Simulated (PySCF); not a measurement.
Gas-phase reaction: WOCl4 + NO2 ⇌ WO3 + 4 Cl + N

Energies from PySCF, thermal terms from the rigid-rotor harmonic-oscillator model, ideal gas at 1 bar. † marks an energy on the PBE0/def2-TZVP geometry and frequencies; other levels use their own. MP2 freezes the core. Open shells (unrestricted): NO2 (multiplicity 2), Cl (multiplicity 2, electronic degeneracy 6), N (multiplicity 4); the rest are closed-shell singlets. Spin-orbit splitting is ignored; it lowers the true energy and changes the entropy of Cl. W: scalar-relativistic def2 core potential, no spin-orbit coupling. MP2 isn't extrapolated to the basis-set limit; its ΔH°(298 K) is 1113.8 kJ in def2-SVP and 1226.0 kJ in def2-TZVPP. The harmonic model lacks anharmonicity and excited electronic states, which grow with temperature; levels with a mode under 35 cm⁻¹ are left out. Soft modes under 120 cm⁻¹ make the harmonic entropy rough for WOCl4.

ΔH° and ΔS° at 298 K: HF/def2-TZVP† 661 kJ, 486 J/K; M06-2X/def2-TZVP† 1234 kJ, 486 J/K; MP2/def2-TZVPP† 1226 kJ, 486 J/K; PBE/def2-SVP 1387 kJ, 481 J/K.

Question: With the heat capacities included, give log10 K (1 bar) at 500, 600, 1600, 2000, 2500 K from HF/def2-TZVP†, M06-2X/def2-TZVP†, MP2/def2-TZVPP†, PBE/def2-SVP.

Answer: 
```tsv
T (K)	HF/def2-TZVP†	M06-2X/def2-TZVP†	MP2/def2-TZVPP†	PBE/def2-SVP
500	-43.6	-103.5	-102.6	-119.6
600	-32.0	-81.9	-81.2	-95.5
1600	4.1	-14.6	-14.3	-19.9
2000	8.4	-6.5	-6.3	-10.8
2500	11.9	-0.1	0.1	-3.5
```
